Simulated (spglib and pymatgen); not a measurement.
## NbSn2 in Fddd

Space group Fddd, origin choice 1 (No. 70); a = 5.698 Å, b = 9.930 Å, c = 19.213 Å, α = 90.00°, β = 90.00°, γ = 90.00°

```
atom  site  symmetry       x       y       z
----  ----  --------  ------  ------  ------
Nb     16g       ..2  0.0000  0.0000  0.1269
Sn     16f       .2.  0.0000  0.1682  0.0000
Sn     16g       ..2  0.0000  0.0000  0.4171
```

Problem. Generate every atomic position in the conventional cell.

Solution. 48 atoms, in fractional coordinates:

| atom | x | y | z |
|---|---|---|---|
| Nb | 0.0000 | 0.0000 | 0.1269 |
| Nb | 0.0000 | 0.0000 | 0.8731 |
| Nb | 0.0000 | 0.5000 | 0.3731 |
| Nb | 0.0000 | 0.5000 | 0.6269 |
| Nb | 0.2500 | 0.2500 | 0.1231 |
| Nb | 0.2500 | 0.2500 | 0.3769 |
| Nb | 0.2500 | 0.7500 | 0.6231 |
| Nb | 0.2500 | 0.7500 | 0.8769 |
| Nb | 0.5000 | 0.0000 | 0.3731 |
| Nb | 0.5000 | 0.0000 | 0.6269 |
| Nb | 0.5000 | 0.5000 | 0.1269 |
| Nb | 0.5000 | 0.5000 | 0.8731 |
| Nb | 0.7500 | 0.2500 | 0.6231 |
| Nb | 0.7500 | 0.2500 | 0.8769 |
| Nb | 0.7500 | 0.7500 | 0.1231 |
| Nb | 0.7500 | 0.7500 | 0.3769 |
| Sn | 0.0000 | 0.1682 | 0.0000 |
| Sn | 0.0000 | 0.3318 | 0.5000 |
| Sn | 0.0000 | 0.6682 | 0.5000 |
| Sn | 0.0000 | 0.8318 | 0.0000 |
| Sn | 0.2500 | 0.0818 | 0.2500 |
| Sn | 0.2500 | 0.4182 | 0.2500 |
| Sn | 0.2500 | 0.5818 | 0.7500 |
| Sn | 0.2500 | 0.9182 | 0.7500 |
| Sn | 0.5000 | 0.1682 | 0.5000 |
| Sn | 0.5000 | 0.3318 | 0.0000 |
| Sn | 0.5000 | 0.6682 | 0.0000 |
| Sn | 0.5000 | 0.8318 | 0.5000 |
| Sn | 0.7500 | 0.0818 | 0.7500 |
| Sn | 0.7500 | 0.4182 | 0.7500 |
| Sn | 0.7500 | 0.5818 | 0.2500 |
| Sn | 0.7500 | 0.9182 | 0.2500 |
| Sn | 0.0000 | 0.0000 | 0.4171 |
| Sn | 0.0000 | 0.0000 | 0.5829 |
| Sn | 0.0000 | 0.5000 | 0.0829 |
| Sn | 0.0000 | 0.5000 | 0.9171 |
| Sn | 0.2500 | 0.2500 | 0.6671 |
| Sn | 0.2500 | 0.2500 | 0.8329 |
| Sn | 0.2500 | 0.7500 | 0.1671 |
| Sn | 0.2500 | 0.7500 | 0.3329 |
| Sn | 0.5000 | 0.0000 | 0.0829 |
| Sn | 0.5000 | 0.0000 | 0.9171 |
| Sn | 0.5000 | 0.5000 | 0.4171 |
| Sn | 0.5000 | 0.5000 | 0.5829 |
| Sn | 0.7500 | 0.2500 | 0.1671 |
| Sn | 0.7500 | 0.2500 | 0.3329 |
| Sn | 0.7500 | 0.7500 | 0.6671 |
| Sn | 0.7500 | 0.7500 | 0.8329 |

Coordinates from mp-1046 of the Materials Project (computed, not measured). Worked out with spglib and pymatgen to 0.01 Å.
